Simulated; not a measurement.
# Minibands of ZnSe/BeTe superlattices, part 2 of 5

Aim: gap, minibands and decay constants of ZnSe/BeTe superlattices of several periods. The crystals are ZnSe zinc blende(111) and BeTe zinc blende(111), on a common net of side 4.059 Å (+0.0 % and +1.4 % against typed lattice constants near PBE's). Layer spacings come from each crystal relaxed along the normal on that net, and the joins take the mean spacing. The stacks are then relaxed. The first steps treat the bulk crystals alone. PBEsol has lattice constants of its own, so the true strain differs.

PBEsol DFT, plane waves, PAW files (the session's first sound run).

So far, gap on path (eV): step 3 (the bulk crystal and its band edges, strain 0.0001, crystal …) 1.02.

### Step 4. Relaxing along the normal, strain 0.0142, crystal BeTe zinc blende(111)

System of this step: BeTe. The structure is trigonal, space group R3m (No. 160). The conventional cell has a = 4.059 Å, b = 4.059 Å, c = 9.706 Å, α = 90.00°, β = 90.00°, γ = 120.00°. Nearest to Be lie 4 Te at 2.43 to 2.48 Å. Nearest to Te lie 4 Be at 2.43 to 2.48 Å. Farther neighbours and most contacts between anions are not listed.

The crystal is held to the common net and relaxed along the normal.

File input.yaml:

```yaml
crystal:
  lattice:
    - [4.059, 0.0, 0.0]
    - [-2.0295, 3.515197114, 0.0]
    - [0.0, 0.0, 9.7060576643]
  atoms:
    - { symbol: Be, position: [0.0, 0.0, 0.0] }
    - { symbol: Te, position: [0.0, 0.0, 0.25] }
    - { symbol: Be, position: [0.3333333333, 0.6666666667, 0.3333333333] }
    - { symbol: Te, position: [0.3333333333, 0.6666666667, 0.5833333333] }
    - { symbol: Be, position: [0.6666666667, 0.3333333333, 0.6666666667] }
    - { symbol: Te, position: [0.6666666667, 0.3333333333, 0.9166666667] }
kpoints:
  mp_grid: { grid: [6, 6, 4] }
scf:
  occupations: { method: fixed }
  max_iter: 120
hamiltonian:
  xc: pbesol
output: {}
relax:
  f_tol: 0.01
  max_steps: 40
  cell: { fix: [a, b, angles] }
```

Launch:

```sh
$ dft run input.yaml --threads 4 --pin off --max-ram 8192MiB --backend cpu --events-out ev --progress --plain --runs-dir out
```

Numbers of over 12 decimals in the logs are rounded to 6 here.

Log:

```text
[...]
Crystal: 6 atoms, lattice volume = 138.488 Å³
Basis set: ecut = 420 eV, 2709 PW (Γ), exchange–correlation on 60×60×144 points (8 copies of the dense FFT grid, shifted against one another)
Bands: 33, of which v1, the nominal top of the filled ones, is band 27 counted from 1 (26 counted from 0)
Symmetry: 18 space group operations
[...]
k-points: 24 of 144 (time reversal used)
[...]
SCF iter   1: F=—  HF=-20977.621607 eV  |F-HF|=—  |Δ(HF+E_count)|=         —  Δρ=2.53e-3  dr2=1.19e-2  ethr=1.77e-3  ⟨swp⟩=5.6  Hψ=3155  notcnv=0  defer=78
[...]
SCF iter   7: F=-20977.616369 eV  HF=-20977.616369 eV  |F-HF|=8.22e-10  |Δ(HF+E_count)|=   2.24e-8  Δρ=7.08e-7  dr2=9.28e-10  ethr=1.85e-10  ⟨swp⟩=5.1  Hψ=2649  notcnv=0
SCF 1 converged in 7 iterations: F = -20977.616369 eV  dr2 = 9.28e-10
[...]
relax step   1: F+E_penalty+E_count = -20977.61636883 eV  Δ(F+E_penalty+E_count) = +0.000e0 eV  max|allowed force component| = 1.180e-1 eV/Å  Δτ_max = 0.0000 Å  P = -2.549 GPa  Ω = 138.488 Å³  fix = [a, b, alpha, beta, gamma]  reactions: a -3.422, b -3.422 GPa  (7 SCF iters, dr2 threshold 1.00e-7 eV, accepted)
Crystal: 6 atoms, lattice volume = 135.588 Å³
Basis set: ecut = 420 eV, 2635 PW (Γ), exchange–correlation on 60×60×144 points (8 copies of the dense FFT grid, shifted against one another)
[...]
SCF iter   5: F=-20977.615735 eV  HF=-20977.615735 eV  |F-HF|=3.07e-7  |Δ(HF+E_count)|=   2.02e-6  Δρ=1.10e-5  dr2=1.66e-7  ethr=1.11e-9  ⟨swp⟩=5.1  Hψ=2760  notcnv=0
SCF 2 converged in 5 iterations: F = -20977.615735 eV  dr2 = 1.66e-7
relax step   2: F+E_penalty+E_count = -20977.61573500 eV  Δ(F+E_penalty+E_count) = +6.338e-4 eV  max|allowed force component| = 1.140e-1 eV/Å  Δτ_max = 0.0278 Å  P = -1.499 GPa  Ω = 135.588 Å³  energy of the carried Pulay correction = +4.167e-4 eV  fix = [a, b, alpha, beta, gamma]  (5 SCF iters, dr2 threshold 6.00e-7 eV, rejected (line search))
Crystal: 6 atoms, lattice volume = 137.056 Å³
Basis set: ecut = 420 eV, 2673 PW (Γ), exchange–correlation on 60×60×144 points (8 copies of the dense FFT grid, shifted against one another)
[...]
SCF iter   8: F=-20977.624791 eV  HF=-20977.624791 eV  |F-HF|=0.00e0  |Δ(HF+E_count)|=  1.16e-10  Δρ=1.11e-7  dr2=2.10e-11  ethr=1.00e-12  ⟨swp⟩=5.0  Hψ=2654  notcnv=0
SCF 3 converged in 8 iterations: F = -20977.624791 eV  dr2 = 2.10e-11
relax step   3: F+E_penalty+E_count = -20977.62479141 eV  Δ(F+E_penalty+E_count) = -8.423e-3 eV  max|allowed force component| = 8.776e-5 eV/Å  Δτ_max = 0.0138 Å  P = -2.044 GPa  Ω = 137.056 Å³  energy of the carried Pulay correction = +2.047e-4 eV  fix = [a, b, alpha, beta, gamma]  reactions: a -3.090, b -3.090 GPa  (8 SCF iters, accepted)
[...]
SCF iter   1: F=—  HF=-20977.624585 eV  |F-HF|=—  |Δ(HF+E_count)|=         —  Δρ=1.01e-5  dr2=1.93e-8  ethr=2.40e-7  ⟨swp⟩=3.4  Hψ=5101  notcnv=0  defer=92
eigensolver tolerance schedule: the retry pair's looser diagonalisation over-reported the residual by 6733.41 of it (diagonalisation noise at 1.09 of the residual, at the tolerance the schedule requests for it); recorded, not acted on — ethr = c·dr2/N_el stays at c = 1.0e-1
[...]
SCF iter   2: F=—  HF=-20977.624587 eV  |F-HF|=—  |Δ(HF+E_count)|=   2.03e-6  Δρ=5.19e-6  dr2=5.57e-9  ethr=3.57e-11  ⟨swp⟩=3.0  Hψ=1605  notcnv=0  defer=88
[...]
SCF iter   4: F=-20977.624587 eV  HF=-20977.624587 eV  |F-HF|=7.28e-12  |Δ(HF+E_count)|=  2.40e-10  Δρ=1.75e-7  dr2=1.52e-11  ethr=1.00e-12  ⟨swp⟩=5.1  Hψ=2999  notcnv=0
SCF 4 converged in 4 iterations: F = -20977.624587 eV  dr2 = 1.52e-11
relax step   4: F+E_penalty+E_count = -20977.62458688 eV  Δ(F+E_penalty+E_count) = +2.045e-4 eV  max|allowed force component| = 8.826e-5 eV/Å  Δτ_max = 0.0000 Å  P = -2.045 GPa  Ω = 137.056 Å³  fix = [a, b, alpha, beta, gamma]  reactions: a -3.090, b -3.090 GPa  stress off target by 4.51e-2 GPa on what of the cell is left free  SCF on the basis re-selected at this cell (its energy is not comparable with the rows above)  (4 SCF iters)
[...]
SCF converged after 4 iterations
Free energy (F): -20977.624587 eV
[...]
Internal energy: -20977.624587 eV  (E = F + TS)
E sigma→0 (E₀):  -20977.624587 eV
Fermi energy:    7.170695 eV
[...]
--- Forces (eV/Å), atoms counted from 1 ---
  atom   1  Be     0.00000000     0.00000000    -0.00008777
  atom   2  Te     0.00000000     0.00000000     0.00008876
  atom   3  Be     0.00000000     0.00000000    -0.00008777
  atom   4  Te     0.00000000     0.00000000     0.00008876
  atom   5  Be     0.00000000     0.00000000    -0.00008777
  atom   6  Te    -0.00000000     0.00000000     0.00008876
  max |Σ_I F_I| component: 2.98e-6 eV/Å
--- Stress (GPa, compression-positive) ---
       -3.089961       0.000000      -0.000000
        0.000000      -3.089961      -0.000000
       -0.000000      -0.000000       0.045082
  P = ⅓ Tr σ = -2.0449 GPa (-20.449 kbar)
--- Relaxed structure (3 steps of the walk, 2 accepted, 1 SCFs on fresh bases) ---
[...]
cell:  # Å, volume = 137.0557 Å³
    - [4.059000, 0, 0]
    - [-2.029500, 3.515197, 0]
    - [0, 0, 9.605686]
  atoms:
    - { symbol: Be, position: [-2.508397179150522e-19, 0, -0.00141727] }
    - { symbol: Te, position: [2.508397179150522e-19, 0, 0.251417] }
    - { symbol: Be, position: [0.333333, 0.666667, 0.331916] }
    - { symbol: Te, position: [0.333333, 0.666667, 0.584751] }
    - { symbol: Be, position: [0.666667, 0.333333, 0.665249] }
    - { symbol: Te, position: [0.666667, 0.333333, 0.918084] }
```

Wall time 6.6 s (4 threads of Arm Neoverse V2, shared host); peak memory 0.44 GiB.

Relaxation path:

```
step  energy less that of the first step (eV)  largest force component (eV/Å)  pressure (GPa)  volume (Å³)
   1                                   0.0000                          0.1180           -2.55       138.49
   2                                   0.0006                          0.1140           -1.50       135.59
   3                                  -0.0084                          0.0001           -2.04       137.06
  4*                                  -0.0082                          0.0001           -2.04       137.06
```

Relaxation steps marked * repeat the geometry before them on a plane-wave basis chosen anew for their cell, so energy and pressure can jump there. Relaxation step 2 was tried and not accepted.

Forces are held to the 18 operations that the run works with; a distortion that breaks them can't arise in this run.

```
conventional cell, symmetrised  before  after  change
                         a (Å)   4.059  4.059  +0.0 %
                         b (Å)   4.059  4.059  +0.0 %
                         c (Å)   9.706  9.606  -1.0 %
              volume (Å³/atom)   23.08  22.84  -1.0 %
```

The atoms that moved most (Å, as changes of fractional coordinates times the final cell):

```
atom     dx     dy      dz  length
 Te4  0.000  0.000   0.014   0.014
 Be1  0.000  0.000  -0.014   0.014
 Be3  0.000  0.000  -0.014   0.014
 Te2  0.000  0.000   0.014   0.014
 Te6  0.000  0.000   0.014   0.014
 Be5  0.000  0.000  -0.014   0.014
```

Final coordinates:

```xyz
6
Lattice="4.0590 0.0000 0.0000 -2.0295 3.5152 0.0000 0.0000 0.0000 9.6057" Properties=species:S:1:pos:R:3 pbc="T T T"
Be    0.0000    0.0000   -0.0136
Te    0.0000    0.0000    2.4150
Be    0.0000    2.3435    3.1883
Te    0.0000    2.3435    5.6169
Be    2.0295    1.1717    6.3902
Te    2.0295    1.1717    8.8188
```

This step gave:

```
free energy  : -20977.6246 eV
Fermi energy : 7.171 eV
pressure     : -2.045 GPa
```

The relaxation ends with a largest force component of 8.8e-5 eV/Å.

### Step 5. The bulk crystal and its band edges, strain 0.0142, crystal BeTe zinc blende(111)

The band edges of the next crystal.

File input.yaml:

```yaml
crystal:
  lattice:
    - [4.059, 0.0, 0.0]
    - [-2.0295, 3.515197114, 0.0]
    - [0.0, 0.0, 9.6056861594]
  atoms:
    - { symbol: Be, position: [0.0, 0.0, -0.001417273] }
    - { symbol: Te, position: [0.0, 0.0, 0.251417273] }
    - { symbol: Be, position: [0.3333333333, 0.6666666667, 0.3319160603] }
    - { symbol: Te, position: [0.3333333333, 0.6666666667, 0.5847506063] }
    - { symbol: Be, position: [0.6666666667, 0.3333333333, 0.6652493937] }
    - { symbol: Te, position: [0.6666666667, 0.3333333333, 0.9180839397] }
kpoints:
  mp_grid: { grid: [8, 8, 4] }
  band_path: { path: [VBM, CBM], npoints: 24 }
scf:
  occupations: { method: fixed }
  max_iter: 120
hamiltonian:
  xc: pbesol
output:
  eigenvalues: true
checkpoint:
  write: BeTe.run
  compress: false
  write_wavefunctions: false
```

Log:

```text
[...]
Crystal: 6 atoms, lattice volume = 137.056 Å³
Basis set: ecut = 420 eV, 2673 PW (Γ)
Bands: 33, of which v1, the nominal top of the filled ones, is band 27 counted from 1 (26 counted from 0)
Symmetry: 18 space group operations
[...]
k-points: 35 of 256 (time reversal used)
[...]
SCF iter   1: F=—  HF=-20977.636788 eV  |F-HF|=—  |Δ(HF+E_count)|=         —  Δρ=2.52e-3  dr2=1.14e-2  ethr=1.77e-3  ⟨swp⟩=5.5  Hψ=4671  notcnv=0  defer=111
[...]
SCF iter   6: F=-20977.631904 eV  HF=-20977.631904 eV  |F-HF|=2.68e-8  |Δ(HF+E_count)|=   8.02e-7  Δρ=7.41e-6  dr2=7.00e-8  ethr=1.85e-10  ⟨swp⟩=10.3  Hψ=6168  notcnv=0
SCF 1 converged in 6 iterations: F = -20977.631904 eV  dr2 = 7.00e-8
[...]
SCF converged after 6 iterations
Free energy (F): -20977.631904 eV
[...]
Internal energy: -20977.631904 eV  (E = F + TS)
E sigma→0 (E₀):  -20977.631904 eV
Fermi energy:    7.169579 eV
[...]
--- Band table (eV; the first three rows and the last of 35) ---
  k-point 0: bands = [... 23 lower, 5.9703, 6.9289, 6.9289, 7.1696, 9.8593, 9.8593, 10.3886, 10.5421, ... 2 higher]
  k-point 1: bands = [... 23 lower, 6.2239, 6.5096, 6.8091, 6.8091, 9.7609, 10.0149, 10.3590, 10.7184, ... 2 higher]
  k-point 2: bands = [... 23 lower, 6.5305, 6.5305, 6.5305, 6.5305, 9.7276, 10.2028, 10.2028, 11.1097, ... 2 higher]
  k-point 34: bands = [... 23 lower, 4.2495, 4.4749, 4.4749, 5.2140, 11.3551, 11.4074, 11.4074, 11.5520, ... 2 higher]
```

Elapsed: 13 s, on 4 threads; peak memory 0.44 GiB.

This step gave:

- free energy: -20977.6319 eV
- Fermi energy: 7.170 eV
- gap on the k-mesh: 1.733 eV
- gap on path: 1.733 eV, by band count; negative where bands overlap
- edge places on path: 0, 0.8937 1/A along the path

The electronic bands at the labelled points (eV, zero at the Fermi level (highest filled level under fixed occupations); v1 is the highest filled band, c1 the lowest empty one):

```
  point     v4     v3     v2     v1    c1    c2    c3    c4
    VBM  -1.20  -0.24  -0.24   0.00  2.69  2.69  3.22  3.37
halfway  -2.28  -1.40  -1.14  -0.81  2.53  3.37  3.44  4.32
    CBM  -2.34  -2.34  -1.77  -1.77  1.73  2.53  3.17  3.17
```

The searched edges give 1.73 eV, as on the mesh.

### Step 6. Relaxation, stack ZnSe 4 / BeTe 8, atomic layers of each crystal 4×8

System of this step: ZnSe (4) / BeTe (8). The cell holds 12 atoms: 2 Se, 2 Zn, 4 Te and 4 Be. Cell: a = 4.059 Å, b = 4.059 Å, c = 19.231 Å, α = 90.0°, β = 90.0°, γ = 120.0°. Regions: 0: ZnSe, 4 atoms (2 Se and 2 Zn); 1: BeTe, 8 atoms (4 Te and 4 Be). The structure's axis is c.

The stack is relaxed at a fixed cell, since the spacings at the joins were only estimated. The total length stays as laid.

File input.yaml:

```yaml
crystal:
  lattice:
    - [4.059, 0.0, 0.0]
    - [-2.0295, 3.515197114, 0.0]
    - [0.0, 0.0, 19.2309405524]
  atoms:
    - { symbol: Se, position: [0.0, 0.0, 0.0] }
    - { symbol: Zn, position: [0.3333333333, 0.6666666667, 0.0399369491] }
    - { symbol: Se, position: [0.3333333333, 0.6666666667, 0.1670058464] }
    - { symbol: Zn, position: [0.6666666667, 0.3333333333, 0.2069427955] }
    - { symbol: Te, position: [0.6666666667, 0.3333333333, 0.3336215633] }
    - { symbol: Be, position: [0.0, 0.0, 0.3738300017] }
    - { symbol: Te, position: [0.0, 0.0, 0.5001186402] }
    - { symbol: Be, position: [0.3333333333, 0.6666666667, 0.5403270785] }
    - { symbol: Te, position: [0.3333333333, 0.6666666667, 0.666615717] }
    - { symbol: Be, position: [0.6666666667, 0.3333333333, 0.7068241553] }
    - { symbol: Te, position: [0.6666666667, 0.3333333333, 0.8331127938] }
    - { symbol: Be, position: [0.0, 0.0, 0.8733212321] }
kpoints:
  mp_grid: { grid: [8, 8, 2] }
scf:
  occupations: { method: fixed }
  max_iter: 120
hamiltonian:
  xc: pbesol
output:
  eigenvalues: false
  forces: true
relax:
  f_tol: 0.02
  max_steps: 40
```

Log:

```text
settings of this run that can trade accuracy for cost: output.eigenvalues: false. Do not mix this run's numbers with those of runs without the same settings; the input reference describes each key
[...]
Crystal: 12 atoms, lattice volume = 274.391 Å³
Basis set: ecut = 420 eV, 5345 PW (Γ), exchange–correlation on 60×60×270 points (8 copies of the dense FFT grid, shifted against one another)
Bands: 77, of which v1, the nominal top of the filled ones, is band 64 counted from 1 (63 counted from 0)
Symmetry: 6 space group operations
[...]
k-points: 20 of 128 (time reversal used)
[...]
SCF iter   1: F=—  HF=-45382.919356 eV  |F-HF|=—  |Δ(HF+E_count)|=         —  Δρ=3.14e-3  dr2=6.27e-2  ethr=1.77e-3  ⟨swp⟩=5.8  Hψ=5298  notcnv=0  defer=199
[...]
SCF iter   6: F=-45382.901510 eV  HF=-45382.901507 eV  |F-HF|=3.22e-6  |Δ(HF+E_count)|=   1.93e-5  Δρ=4.19e-5  dr2=5.38e-6  ethr=7.81e-9  ⟨swp⟩=5.0  Hψ=5715  notcnv=0
SCF 1 converged in 6 iterations: F = -45382.901510 eV  dr2 = 5.38e-6
[...]
relax step   1: F+E_penalty+E_count = -45382.90151012 eV  Δ(F+E_penalty+E_count) = +0.000e0 eV  max|allowed force component| = 1.414e0 eV/Å  Δτ_max = 0.0000 Å  (6 SCF iters, dr2 threshold 1.00e-5 eV, accepted)
[...]
SCF iter   6: F=-45383.114531 eV  HF=-45383.114529 eV  |F-HF|=2.12e-6  |Δ(HF+E_count)|=   8.09e-6  Δρ=5.63e-5  dr2=1.64e-5  ethr=7.81e-8  ⟨swp⟩=3.0  Hψ=6620  notcnv=0
SCF 2 converged in 6 iterations: F = -45383.114531 eV  dr2 = 1.64e-5
[...]
relax step   2: F+E_penalty+E_count = -45383.11453130 eV  Δ(F+E_penalty+E_count) = -2.130e-1 eV  max|allowed force component| = 5.280e-1 eV/Å  Δτ_max = 0.1924 Å  (6 SCF iters, dr2 threshold 1.00e-4 eV, accepted)
SCF iter   1: F=—  HF=-45383.147566 eV  |F-HF|=—  |Δ(HF+E_count)|=         —  Δρ=3.19e-3  dr2=2.56e-2  ethr=2.77e-4  ⟨swp⟩=6.1  Hψ=3651  notcnv=0  defer=220
[...]
SCF iter   6: F=-45383.140824 eV  HF=-45383.140823 eV  |F-HF|=7.40e-7  |Δ(HF+E_count)|=   2.55e-6  Δρ=2.32e-5  dr2=2.30e-6  ethr=1.36e-8  ⟨swp⟩=4.2  Hψ=5340  notcnv=0
SCF 3 converged in 6 iterations: F = -45383.140824 eV  dr2 = 2.30e-6
relax step   3: F+E_penalty+E_count = -45383.14082409 eV  Δ(F+E_penalty+E_count) = -2.629e-2 eV  max|allowed force component| = 2.365e-1 eV/Å  Δτ_max = 0.1053 Å  (6 SCF iters, dr2 threshold 1.74e-5 eV, accepted)
[...]
relax step   4: F+E_penalty+E_count = -45383.14810713 eV  Δ(F+E_penalty+E_count) = -7.283e-3 eV  max|allowed force component| = 4.437e-2 eV/Å  Δτ_max = 0.0343 Å  (5 SCF iters, dr2 threshold 7.79e-6 eV, accepted)
SCF iter   1: F=—  HF=-45383.148275 eV  |F-HF|=—  |Δ(HF+E_count)|=         —  Δρ=2.08e-4  dr2=2.12e-4  ethr=6.12e-7  ⟨swp⟩=4.2  Hψ=2966  notcnv=0  defer=220
[...]
SCF iter   6: F=-45383.148329 eV  HF=-45383.148329 eV  |F-HF|=6.18e-9  |Δ(HF+E_count)|=   2.42e-8  Δρ=1.98e-6  dr2=1.59e-8  ethr=7.81e-11  ⟨swp⟩=4.2  Hψ=5521  notcnv=0
SCF 5 converged in 6 iterations: F = -45383.148329 eV  dr2 = 1.59e-8
relax step   5: F+E_penalty+E_count = -45383.14832903 eV  Δ(F+E_penalty+E_count) = -2.219e-4 eV  max|allowed force component| = 8.882e-3 eV/Å  Δτ_max = 0.0067 Å  (6 SCF iters, accepted)
SCF converged after 6 iterations
Free energy (F): -45383.148329 eV
[...]
Internal energy: -45383.148329 eV  (E = F + TS)
E sigma→0 (E₀):  -45383.148329 eV
Fermi energy:    6.953399 eV
[...]
--- Forces (eV/Å), atoms counted from 1 ---
  atom   1  Se    -0.00000000    -0.00000000    -0.00512504
  atom   2  Zn     0.00000000     0.00000000    -0.00128508
  atom   3  Se    -0.00000000    -0.00000000     0.00887943
  atom   4  Zn     0.00000000     0.00000000    -0.00181533
  atom   5  Te     0.00000000     0.00000000    -0.00206495
  atom   6  Be     0.00000000     0.00000000    -0.00030939
  atom   7  Te     0.00000000     0.00000000    -0.00132131
  atom   8  Be     0.00000000     0.00000000     0.00189246
  atom   9  Te     0.00000000     0.00000000    -0.00175536
  atom  10  Be     0.00000000     0.00000000     0.00022056
  atom  11  Te     0.00000000     0.00000000    -0.00018570
  atom  12  Be     0.00000000     0.00000000     0.00284108
  max |Σ_I F_I| component: 2.86e-5 eV/Å
--- Relaxed structure (5 steps of the walk, 5 accepted, 0 SCFs on fresh bases) ---
  F+E_penalty+E_count = -45383.14832903 eV   max|allowed force component| = 8.882e-3 eV/Å
  atoms:
    - { symbol: Se, position: [-2.621462314112861e-18, 0, -0.00747555] }
    - { symbol: Zn, position: [0.333333, 0.666667, 0.032951] }
    - { symbol: Se, position: [0.333333, 0.666667, 0.159763] }
    - { symbol: Zn, position: [0.666667, 0.333333, 0.200564] }
    - { symbol: Te, position: [0.666667, 0.333333, 0.337146] }
    - { symbol: Be, position: [1.1204377318025702e-18, 0, 0.377025] }
    - { symbol: Te, position: [1.162257187906083e-18, 0, 0.503433] }
    - { symbol: Be, position: [0.333333, 0.666667, 0.543761] }
    - { symbol: Te, position: [0.333333, 0.666667, 0.670029] }
    - { symbol: Be, position: [0.666667, 0.333333, 0.710375] }
    - { symbol: Te, position: [0.666667, 0.333333, 0.836602] }
    - { symbol: Be, position: [1.459614202101654e-18, 0, 0.877484] }
[...]
```

The job ended after 28 s (4 threads; peak memory 0.88 GiB).

Relaxation path:

```
step  energy less that of the first step (eV)  largest force component (eV/Å)
   1                                   0.0000                          1.4144
   2                                  -0.2130                          0.5280
   3                                  -0.2393                          0.2365
   4                                  -0.2466                          0.0444
   5                                  -0.2468                          0.0089
```

Forces are held to the 6 operations that the run works with; a distortion that breaks them can't arise in this run.

The atoms that moved most (Å):

```
atom     dx     dy      dz  length
 Se1  0.000  0.000  -0.144   0.144
 Se3  0.000  0.000  -0.139   0.139
 Zn2  0.000  0.000  -0.134   0.134
 Zn4  0.000  0.000  -0.123   0.123
Be12  0.000  0.000   0.080   0.080
Be10  0.000  0.000   0.068   0.068
 Te5  0.000  0.000   0.068   0.068
Te11  0.000  0.000   0.067   0.067
```

This step gave:

| Quantity | Value |
| --- | --- |
| free energy | -45383.1483 eV |
| Fermi energy | 6.953 eV |

The largest force component on a free atom ends at 0.0089 eV/Å.

(Part 2 of 5 ends here.)

[Logs are printed without paths, hosts, clocks, repeated set-up lines and the standing remarks that a program may print on its own settings, such as how far it seeks lower states.]

[Hosts, paths, dates, database ids (printed as entryN), source tags and the programs' standing remarks are cut or masked in the printed files.]
